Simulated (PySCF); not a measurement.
Gas-phase reaction: 4 CHF₂ ⇌ 2 CH₂F + F₂ + 2 CF₂

Computed with PySCF and rigid-rotor harmonic-oscillator thermochemistry at 1 bar. † marks an energy on the PBE0/def2-TZVP geometry and frequencies. MP2 and CCSD(T) freeze the core. Open shells (unrestricted): CHF₂ (multiplicity 2), CH₂F (multiplicity 2); the rest are closed-shell singlets. B3LYP is the form with VWN-RPA correlation. CHF₂, CH₂F: computed as isolated molecules; such fragments, hydroxides, amides, oligomers or adducts are transient or little studied in the gas. MP2 isn't extrapolated to the basis-set limit; its ΔH°(298 K) is 590.5 kJ in def2-SVP and 572.1 kJ in def2-TZVPP. CCSD(T) isn't extrapolated to the basis-set limit; its ΔH°(298 K) is 537.5 kJ in def2-SVP and 520.9 kJ in def2-TZVPP. The harmonic model lacks anharmonicity and excited electronic states, which grow with temperature; levels with a mode under 35 cm⁻¹ are left out.

ΔH° and ΔS° at 298 K: B3LYP/def2-TZVP† 549 kJ, 132 J/K; CCSD(T)/def2-TZVPP† 521 kJ, 132 J/K; M06-2X/def2-TZVP† 574 kJ, 132 J/K; MP2/def2-SVP† 591 kJ, 132 J/K; MP2/def2-TZVPP† 572 kJ, 132 J/K; PBE0/def2-QZVP† 594 kJ, 132 J/K.

Task: With the heat capacities included, give log10 K (1 bar) at 500, 600, 1400, 1800, 2500 K from B3LYP/def2-TZVP†, CCSD(T)/def2-TZVPP†, M06-2X/def2-TZVP†, MP2/def2-SVP†, MP2/def2-TZVPP†, PBE0/def2-QZVP†.

Result: 
| T (K) | B3LYP/def2-TZVP† | CCSD(T)/def2-TZVPP† | M06-2X/def2-TZVP† | MP2/def2-SVP† | MP2/def2-TZVPP† | PBE0/def2-QZVP† |
|---|---|---|---|---|---|---|
| 500 | -50.4 | -47.4 | -53.0 | -54.7 | -52.8 | -55.1 |
| 600 | -40.8 | -38.3 | -42.9 | -44.4 | -42.8 | -44.7 |
| 1400 | -13.3 | -12.2 | -14.2 | -14.8 | -14.2 | -15.0 |
| 1800 | -8.8 | -7.9 | -9.5 | -10.0 | -9.4 | -10.1 |
| 2500 | -4.4 | -3.8 | -4.9 | -5.2 | -4.8 | -5.3 |
